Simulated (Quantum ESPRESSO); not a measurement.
Field gradients of CdTe from a PBE PAW density (pw.x of a modified build of Quantum ESPRESSO, JTH datasets) with the all-electron reconstruction of Petrilli and co-workers. The input of pw.x:

```
&CONTROL
  calculation = 'scf'
  prefix = 'x'
  pseudo_dir = './pseudo'
  outdir = './out'
  tprnfor = .true.
/
&SYSTEM
  ibrav = 0
  nat = 4
  ntyp = 2
  ecutwfc = 40
  ecutrho = 160
  occupations = 'fixed'
  nbnd = 22
/
&ELECTRONS
  conv_thr = 1e-11
/
ATOMIC_SPECIES
Cd 112.414 Cd.GGA_PBE-JTH.UPF
Te 127.600 Te.GGA_PBE-JTH.UPF
CELL_PARAMETERS angstrom
    4.633270206724     0.000000000000     0.000000000000
   -2.316635103362     4.012529701620     0.000000000000
    0.000000000000     0.000000000000     7.602430000000
ATOMIC_POSITIONS crystal
Cd     0.333333000000     0.666667000000     0.000360000000
Cd     0.666666333333     0.333333666667     0.500360000000
Te     0.333333000000     0.666667000000     0.374640000000
Te     0.666666333333     0.333333666667     0.874640000000
K_POINTS automatic
6 6 3 0 0 0
```
The cell comes from the Materials Project (a computed structure). It is CdTe in P6₃mc; whether this form has been observed was not checked. Stability against distortions was not tested.

Vzz is the sum of three terms, each taken along its main axis: the smooth valence density, the ions (nucleus and frozen core) with the augmentation charges of all other spheres, and the all-electron minus smooth density in the atom's own sphere. The split hangs on the datasets.  Cores are frozen. Te had no test against all-electron runs. Spin–orbit coupling is left out, a limit on Te.

```tsv
site	smooth valence density	ions and other spheres	own sphere	Vzz (a.u.)
Te (atoms 3, 4)	-0.002	0.003	…	…
```

Question: Some entries are withheld; supply them.

Answer: 
- Te (atoms 3, 4), own sphere: 0.087
- Te (atoms 3, 4), Vzz (a.u.): 0.088
